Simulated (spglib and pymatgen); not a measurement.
## Co2Ge in Pnma

```cif
data_Co8Ge4
_chemical_formula_sum 'Co8 Ge4'
_space_group_name_H-M_alt 'Pnma'
_space_group_IT_number 62
_space_group_name_Hall '-P 2ac 2n'
_cell_length_a 4.98848
_cell_length_b 3.81633
_cell_length_c 7.14423
_cell_angle_alpha 90.000
_cell_angle_beta 90.000
_cell_angle_gamma 90.000
loop_
_atom_site_label
_atom_site_type_symbol
_atom_site_symmetry_multiplicity
_atom_site_Wyckoff_symbol
_atom_site_fract_x
_atom_site_fract_y
_atom_site_fract_z
_atom_site_occupancy
Co1 Co 4 c 0.17424 0.75000 0.43750 1
Co2 Co 4 c 0.46247 0.25000 0.27644 1
Ge1 Ge 4 c 0.20365 0.75000 0.10505 1
```

### Question
What layers does a cut along (001) meet, and what is the surface unit cell?

### Answer
Surface mesh 3.816 Å × 4.988 Å, angle 90.0°, area 19.04 Å². The stacking repeats (up to a lateral shift) every 7.144 Å. Layers (atoms within 0.1 Å grouped), per mesh:

```tsv
layer	height (Å)	atoms	gap to next (Å)
1	0.00	Co	0.30
2	0.30	Ge	0.85
3	1.15	Co	0.38
4	1.53	Co	0.85
5	2.38	Ge	0.30
6	2.68	Co	0.89
7	3.57	Co	0.30
8	3.88	Ge	0.85
9	4.72	Co	0.38
10	5.10	Co	0.85
11	5.95	Ge	0.30
12	6.25	Co	0.89
```

Structure: Materials Project mp-1102616, relaxed with DFT. (spglib and pymatgen; tolerance 0.01 Å.)
